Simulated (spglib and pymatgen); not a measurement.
Space group Pnma (No. 62); a = 5.842 Å, b = 5.280 Å, c = 6.328 Å, α = β = γ = 90.00°

```tsv
atom	site	symmetry	x	y	z
Tm	4c	.m.	0.0106	0.2500	0.3342
B	8d	1	0.1385	0.5814	0.0379
Os	4c	.m.	0.1768	0.2500	0.8177
```

Q: Decompose the zone-centre vibrations into irreducible representations and say which are IR or Raman active.

A: Point group mmm, 16 atoms in the primitive cell, 48 modes. Γ = 7Ag + 5B1g + 7B2g + 5B3g + 5Au + 7B1u + 5B2u + 7B3u. Acoustic: B1u + B2u + B3u. IR active: 6B1u + 4B2u + 6B3u. Raman active: 7Ag + 5B1g + 7B2g + 5B3g. Silent: 5Au. (Labels as in phonopy's character tables, standard setting.)

Q: State what symmetry allows for the dielectric, piezoelectric and elastic tensors.

A: Point group: mmm
Centre of inversion: yes
Chiral (Sohncke) group: no
Spontaneous polarisation: forbidden
Dielectric tensor: 3 independent; non-zero ε11, ε22, ε33
Piezoelectric tensor: all zero
Elastic tensor: 9 independent; non-zero C11, C12, C13, C22, C23, C33, C44, C55, C66

(Cartesian frame: a along x, b in the xy plane; Voigt indices.)

Coordinates from mp-1188249 of the Materials Project (computed, not measured). Analysis: spglib and pymatgen, 0.01 Å.
